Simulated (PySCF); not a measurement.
Gas-phase reaction: AlH + 3 H2O = Al(OH)3 + 2 H2

Energies from PySCF, thermal terms from the rigid-rotor harmonic-oscillator model, ideal gas at 1 bar. † marks an energy on the PBE0/def2-TZVP geometry and frequencies; other levels use their own. MP2 and CCSD(T) freeze the core. 6-31G* has spherical d functions here. All species are closed-shell singlets. Al(OH)3: computed as isolated molecules; such fragments, hydroxides, amides, oligomers or adducts are transient or little studied in the gas. MP2 isn't extrapolated to the basis-set limit. CCSD(T) isn't extrapolated to the basis-set limit.

```
level                ΔH°(298 K), kJ
-------------------  --------------
CCSD(T)/def2-TZVPP†               …
HF/6-31G*                      -492
HF/def2-TZVP†                  -495
MP2/def2-SVP†                     …
MP2/def2-TZVPP†                -537
PBE/def2-SVP                   -510
PBE/def2-TZVP†                 -498
PBE0/def2-TZVP                 -500
LDA/def2-TZVP†                 -529
ωB97M-V/def2-TZVP†                …
ωB97X-V/def2-TZVP†                …
```

Task: What belongs in the gaps?

Result: 
- CCSD(T)/def2-TZVPP†, ΔH°(298 K), kJ: -503
- MP2/def2-SVP†, ΔH°(298 K), kJ: -529
- ωB97M-V/def2-TZVP†, ΔH°(298 K), kJ: -518
- ωB97X-V/def2-TZVP†, ΔH°(298 K), kJ: -529
